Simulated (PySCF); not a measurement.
Gas-phase reaction: AlH3 + 2 Cl ⇌ AlH2Cl + HCl

Energies from PySCF, thermal terms from the rigid-rotor harmonic-oscillator model, ideal gas at 1 bar. † marks an energy on the PBE0/def2-TZVP geometry and frequencies; other levels use their own. MP2 and CCSD(T) freeze the core. 6-31G* has spherical d functions here. Open shells (unrestricted): Cl (multiplicity 2, electronic degeneracy 6); the rest are closed-shell singlets. Spin-orbit splitting is ignored; it lowers the true energy and changes the entropy of Cl. B3LYP is the form with VWN-RPA correlation. AlH3, AlH2Cl: computed as isolated molecules; such fragments, hydroxides, amides, oligomers or adducts are transient or little studied in the gas. MP2 isn't extrapolated to the basis-set limit; its ΔH°(298 K) is -553.8 kJ in def2-SVP and -599.2 kJ in def2-TZVPP. CCSD(T) isn't extrapolated to the basis-set limit; its ΔH°(298 K) is -530.4 kJ in def2-SVP and -565.6 kJ in def2-TZVPP. The harmonic model lacks anharmonicity and excited electronic states, which grow with temperature; levels with a mode under 35 cm⁻¹ are left out.

```csv
level,"ΔE electronic, kJ","ΔH°(298 K), kJ","ΔS°(298 K), J/K","ΔG°(1400 K), kJ"
B3LYP/6-31G*,-535,-530,-104,-380
CCSD(T)/def2-SVP†,-535,-530,-104,-380
CCSD(T)/def2-TZVPP†,-571,-566,-104,-415
MP2/def2-TZVPP†,-604,-599,-104,-448
PBE/def2-TZVP†,-596,-591,-104,-441
PBE0/def2-SVP†,-578,-573,-104,-422
r2SCAN/def2-TZVP†,-593,-588,-104,-438
LDA/def2-TZVP†,-675,-671,-104,-520
```
ΔH° is lowest at LDA/def2-TZVP† and highest at B3LYP/6-31G*. No reference value is set beside these.
